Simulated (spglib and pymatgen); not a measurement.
Space group P6₃/mmc (No. 194); a = 3.4419 Å, b = 3.4419 Å, c = 11.0623 Å, α = 90.00°, β = 90.00°, γ = 120.00°

```tsv
atom	site	symmetry	x	y	z
Hg	2a	-3m.	0.0000	0.0000	0.0000
Hg	2c	-6m2	0.3333	0.6667	0.2500
```

Question: Expand the sites to the full conventional cell.

Answer: 4 atoms, in fractional coordinates:

| atom | x | y | z |
|---|---|---|---|
| Hg | 0.0000 | 0.0000 | 0.0000 |
| Hg | 0.0000 | 0.0000 | 0.5000 |
| Hg | 0.3333 | 0.6667 | 0.2500 |
| Hg | 0.6667 | 0.3333 | 0.7500 |

Structure: Materials Project mp-1184709, relaxed with DFT. By spglib and pymatgen, symprec 0.01 Å.
